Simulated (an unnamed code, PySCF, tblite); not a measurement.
Dissociation curve of SiC, triplet.

- GFN2-xTB, 300 K electronic temperature (tblite)
- CASSCF(8,8)/cc-pVDZ (unnamed code)
- UMP2/3-21G = unrestricted MP2 (frozen core)/3-21G in PySCF
- UKS-B3LYP/3-21G = unrestricted B3LYP/3-21G (PySCF 2.14.0)
- FCI = full CI/cc-pVDZ, frozen core (unnamed code)

Energies are in eV, each relative to the lowest point of its own curve near equilibrium.

| R / Å | GFN2-xTB | CASSCF(8,8) | UMP2/3-21G | UKS-B3LYP/3-21G | FCI |
|---|---|---|---|---|---|
| 1.27 | 16.180 | 7.659 | 8.043 | 8.029 | 7.691 |
| 1.37 | [?] | 3.982 | 4.229 | 4.271 | 4.008 |
| 1.46 | 3.136 | 1.982 | 2.153 | 2.187 | 2.002 |
| 1.56 | 0.912 | 0.728 | 0.862 | 0.848 | 0.743 |
| 1.58 | 0.664 | 0.567 | 0.695 | 0.673 | 0.581 |
| 1.68 | 0.041 | 0.088 | [?] | 0.132 | 0.095 |
| 1.71 | 0.000 | [?] | [?] | 0.058 | [?] |
| 1.78 | 0.065 | 0.000 | 0.003 | 0.000 | 0.000 |
| 1.81 | 0.135 | 0.026 | 0.000 | 0.015 | 0.023 |
| 1.87 | 0.276 | 0.131 | 0.041 | [?] | 0.121 |
| 1.95 | 0.478 | 0.349 | 0.171 | 0.291 | 0.329 |
| 2.10 | 0.973 | 0.892 | 0.552 | 0.763 | 0.848 |

Task: Fill in the missing entries.

Result: 
- 1.37, GFN2-xTB: 7.304
- 1.68, UMP2/3-21G: 0.169
- 1.71, CASSCF(8,8): 0.028
- 1.71, UMP2/3-21G: 0.090
- 1.71, FCI: 0.033
- 1.87, UKS-B3LYP/3-21G: 0.100

The scan ran from 1.27 to 6.94 Å; beyond the distances shown full CI changes its symmetry label. The unrestricted determinant behind UMP2/3-21G is spin-contaminated at 1.37 to 2.10 Å (<S²> up to 2.8, against 2.00 for a pure triplet). The unrestricted determinant behind UKS-B3LYP/3-21G is spin-contaminated at 1.95 to 2.10 Å (<S²> up to 2.3, against 2.00 for a pure triplet).
